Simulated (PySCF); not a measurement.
Gas-phase reaction: 2 TaOF3 + 3 F2 ⇌ 2 TaF5 + 2 FO

Energies from PySCF (xtb for GFN2), thermal terms from the rigid-rotor harmonic-oscillator model, ideal gas at 1 bar. † marks an energy on the PBE0/def2-TZVP geometry and frequencies; other levels use their own. CCSD(T) freezes the core. Open shells (unrestricted): FO (multiplicity 2, electronic degeneracy 4); the rest are closed-shell singlets. GFN2 has no spin-polarisation term. Spin-orbit splitting is ignored; it lowers the true energy and changes the entropy of FO. Ta: scalar-relativistic def2 core potential, no spin-orbit coupling. TaOF3: computed as isolated molecules; such fragments, hydroxides, amides, oligomers or adducts are transient or little studied in the gas. CCSD(T) isn't extrapolated to the basis-set limit; its ΔH°(298 K) is -719.4 kJ in def2-SVP and -709.1 kJ in def2-TZVPP. The harmonic model lacks anharmonicity and excited electronic states, which grow with temperature; levels with a mode under 35 cm⁻¹ are left out. Soft modes under 120 cm⁻¹ make the harmonic entropy rough for TaF5. Warning, large T1 diagnostic: TaOF3 (CCSD(T)/def2-SVP†).

| level | ΔE electronic, kJ | ΔH°(298 K), kJ | ΔS°(298 K), J/K | ΔG°(1200 K), kJ |
|---|---|---|---|---|
| CCSD(T)/def2-SVP† | -721 | -719 | -125 | -580 |
| CCSD(T)/def2-TZVPP† | -711 | -709 | -125 | -570 |
| GFN2-xTB | -799 | -792 | -138 | -633 |
| HF/def2-TZVP† | -1013 | -1012 | -125 | -873 |
| M06-2X/def2-TZVP† | -746 | -745 | -125 | -606 |
| PBE/def2-SVP | -729 | -726 | -125 | -586 |
| PBE0/def2-SVP† | -778 | -776 | -125 | -637 |
| PBE0/def2-TZVP | -744 | -742 | -125 | -603 |
| ωB97M-V/def2-TZVP† | -749 | -747 | -125 | -608 |
| ωB97X-V/def2-TZVP† | -762 | -760 | -125 | -621 |
ΔH° is lowest at HF/def2-TZVP† and highest at CCSD(T)/def2-TZVPP†. No reference value is set beside these.
